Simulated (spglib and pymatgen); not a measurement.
Space group R-3, hexagonal axes (No. 148); a = 8.231 Å, b = 8.231 Å, c = 22.302 Å, α = 90.00°, β = 90.00°, γ = 120.00°

```
atom  site  symmetry       x       y       z
----  ----  --------  ------  ------  ------
Fe      6c        3.  0.0000  0.0000  0.1441
Fe      6c        3.  0.0000  0.0000  0.3507
S      18f         1  0.2900  0.0032  0.2509
O      18f         1  0.0111  0.2053  0.1940
O      18f         1  0.2249  0.0827  0.2979
O      18f         1  0.1742  0.2061  0.0898
O      18f         1  0.1035  0.5841  0.0661
```

**Question.** Compute the powder pattern for Cu Kα radiation (λ = 1.54184 Å).

**Answer.** Simulated powder pattern, Cu Kα, λ = 1.54184 Å (kinematic, ideal powder, no thermal factors, no anomalous dispersion; the 30 strongest lines at most, above 1 %, up to 2θ = 90°):

```json
[
 {"2θ (°)": "14.75", "d (Å)": "6.006", "I/Imax (%)": "58", "hkl": "(0 1 -1 2)"},
 {"2θ (°)": "20.22", "d (Å)": "4.392", "I/Imax (%)": "52", "hkl": "(1 0 -1 4)"},
 {"2θ (°)": "21.59", "d (Å)": "4.116", "I/Imax (%)": "16", "hkl": "(1 1 -2 0)"},
 {"2θ (°)": "23.94", "d (Å)": "3.717", "I/Imax (%)": "5.6", "hkl": "(0006)"},
 {"2θ (°)": "24.73", "d (Å)": "3.601", "I/Imax (%)": "100", "hkl": "(1 1 -2 3)+(2 -1 -1 3)"},
 {"2θ (°)": "29.75", "d (Å)": "3.003", "I/Imax (%)": "42", "hkl": "(0 2 -2 4)"},
 {"2θ (°)": "32.46", "d (Å)": "2.758", "I/Imax (%)": "50", "hkl": "(2 -1 -1 6)+(1 1 -2 6)"},
 {"2θ (°)": "33.50", "d (Å)": "2.675", "I/Imax (%)": "11", "hkl": "(2 1 -3 1)+(3 -1 -2 1)"},
 {"2θ (°)": "37.06", "d (Å)": "2.426", "I/Imax (%)": "12", "hkl": "(3 -1 -2 4)+(2 1 -3 4)"},
 {"2θ (°)": "37.86", "d (Å)": "2.376", "I/Imax (%)": "15", "hkl": "(3 0 -3 0)"},
 {"2θ (°)": "39.83", "d (Å)": "2.263", "I/Imax (%)": "8.8", "hkl": "(3 0 -3 3)+(0 3 -3 3)"},
 {"2θ (°)": "42.59", "d (Å)": "2.123", "I/Imax (%)": "7.0", "hkl": "(2 -1 -1 9)+(1 1 -2 9)"},
 {"2θ (°)": "45.30", "d (Å)": "2.002", "I/Imax (%)": "4.6", "hkl": "(0 3 -3 6)+(3 0 -3 6)"},
 {"2θ (°)": "46.66", "d (Å)": "1.947", "I/Imax (%)": "4.1", "hkl": "(4 -1 -3 2)+(3 1 -4 2)"},
 {"2θ (°)": "46.90", "d (Å)": "1.937", "I/Imax (%)": "4.4", "hkl": "(3 -2 -1 8)+(1 2 -3 8)"},
 {"2θ (°)": "48.13", "d (Å)": "1.891", "I/Imax (%)": "7.7", "hkl": "(0 2 -2 10)"},
 {"2θ (°)": "48.88", "d (Å)": "1.863", "I/Imax (%)": "7.6", "hkl": "(4 -3 -1 4)+(1 3 -4 4)"},
 {"2θ (°)": "50.71", "d (Å)": "1.800", "I/Imax (%)": "13", "hkl": "(4 -2 -2 6)+(2 2 -4 6)"},
 {"2θ (°)": "53.33", "d (Å)": "1.718", "I/Imax (%)": "17", "hkl": "(3 -1 -2 10)+(2 1 -3 10)"},
 {"2θ (°)": "57.12", "d (Å)": "1.613", "I/Imax (%)": "5.1", "hkl": "(4 -1 -3 8)+(3 1 -4 8)"},
 {"2θ (°)": "58.85", "d (Å)": "1.569", "I/Imax (%)": "9.9", "hkl": "(3 2 -5 4)+(5 -2 -3 4)"},
 {"2θ (°)": "59.42", "d (Å)": "1.556", "I/Imax (%)": "11", "hkl": "(4 1 -5 0)+(1 4 -5 0)"},
 {"2θ (°)": "62.81", "d (Å)": "1.479", "I/Imax (%)": "11", "hkl": "(1 3 -4 10)+(4 -3 -1 10)"},
 {"2θ (°)": "64.02", "d (Å)": "1.454", "I/Imax (%)": "4.7", "hkl": "(2 0 -2 14)"},
 {"2θ (°)": "64.99", "d (Å)": "1.435", "I/Imax (%)": "7.0", "hkl": "(5 -1 -4 6)+(1 4 -5 6)"},
 {"2θ (°)": "67.25", "d (Å)": "1.392", "I/Imax (%)": "4.0", "hkl": "(4 0 -4 10)"},
 {"2θ (°)": "68.38", "d (Å)": "1.372", "I/Imax (%)": "5.0", "hkl": "(3 3 -6 0)"},
 {"2θ (°)": "68.42", "d (Å)": "1.371", "I/Imax (%)": "4.2", "hkl": "(1 2 -3 14)+(3 -2 -1 14)"},
 {"2θ (°)": "76.31", "d (Å)": "1.248", "I/Imax (%)": "6.1", "hkl": "(5 1 -6 4)+(6 -1 -5 4)"},
 {"2θ (°)": "89.90", "d (Å)": "1.091", "I/Imax (%)": "3.6", "hkl": "(7 -2 -5 6)+(7 -5 -2 6)"}
]
```

The structure is the DFT-relaxed one (GGA, GGA+U or r2SCAN) of Materials Project entry mp-540767. Worked out with spglib and pymatgen to 0.01 Å.
